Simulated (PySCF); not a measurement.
Gas-phase reaction: AlCl2F + AlF3 + 2 AlCl → 4 AlClF

Method: PySCF energies plus ideal-gas RRHO corrections (1 bar). Table values come from the NASA 1993 polynomials. After a fit of one offset per element over all species, the range-separated, M06-2X, PBE0/def2-QZVP and CCSD(T)/def2-TZVPP enthalpies, where run, lie to one side of the table for AlCl (-22 kJ/mol), AlClF (+54 kJ/mol): a fault of the table's entry, another state or a shared error of the levels is possible; this was not checked at source. † marks an energy on the PBE0/def2-TZVP geometry and frequencies; other levels use their own. CCSD(T) freezes the core. 6-31G* has spherical d functions here. Open shells (unrestricted): AlClF (multiplicity 2); the rest are closed-shell singlets. B3LYP is the form with VWN-RPA correlation. For this reaction the table lies outside the span of B3LYP, CCSD(T), M06-2X, MP2, PBE0, r2SCAN, ωB97M-V, ωB97X-V in their largest bases here; which side is off was not settled. CCSD(T) isn't extrapolated to the basis-set limit; its ΔH°(298 K) is 407.4 kJ in def2-SVP and 395.3 kJ in def2-TZVPP. The harmonic model lacks anharmonicity and excited electronic states, which grow with temperature; levels with a mode under 35 cm⁻¹ are left out. The table's entry may be an old estimate for AlCl2F, AlF3, AlCl, AlClF (not checked at source).

log10 K (1 bar standard state):

| T (K) | table | B3LYP/6-31G* | CCSD(T)/def2-TZVPP† | HF/6-31G* | M06-2X/def2-TZVP† | PBE/def2-TZVP† |
|---|---|---|---|---|---|---|
| 800 | -5.0 | -19.3 | -21.2 | -12.8 | -18.4 | -17.0 |
| 1000 | -3.2 | -14.6 | -16.1 | -9.4 | -13.9 | -12.7 |
| 1600 | -0.5 | -7.5 | -8.5 | -4.3 | -7.1 | -6.4 |
| 1800 | 0.0 | -6.2 | -7.1 | -3.4 | -5.9 | -5.2 |
| 2000 | 0.4 | -5.2 | -6.0 | -2.7 | -4.9 | -4.3 |
Ten kJ in ΔG° is worth 0.65 decades in K at 800 K and 0.26 at 2000 K.
